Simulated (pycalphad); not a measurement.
## Phase fractions of Mg-1Cu-74.1Al-2.93Zn (at.%)

Computed with pycalphad from the COST 507 light-alloy database (1999), at 1 atm. The data set is of 1999 and partly superseded. The system is extrapolated from its subsystems; higher-order compounds may be missing. Amounts are mole fractions of atoms. Diffusion is slow at the low end, where real alloys seldom reach equilibrium.

```
T (°C)  LIQUID  FCC_A1    TAU
------  ------  ------  -----
552      1.000       -      -
502      0.757   0.243      -
452          -   0.659  0.341
402          -   0.609  0.391
352          -   0.569  0.431
302          -   0.536  0.464
252          -   0.509  0.491
202          -   0.488  0.512
152          -   0.472  0.528
102          -   0.460  0.540
```

Database names, with the compositions (at.%) that they take in these runs: TAU: Al 51-53 Mg 40 Zn 5-7 Cu 2. FCC_A1 is fcc.
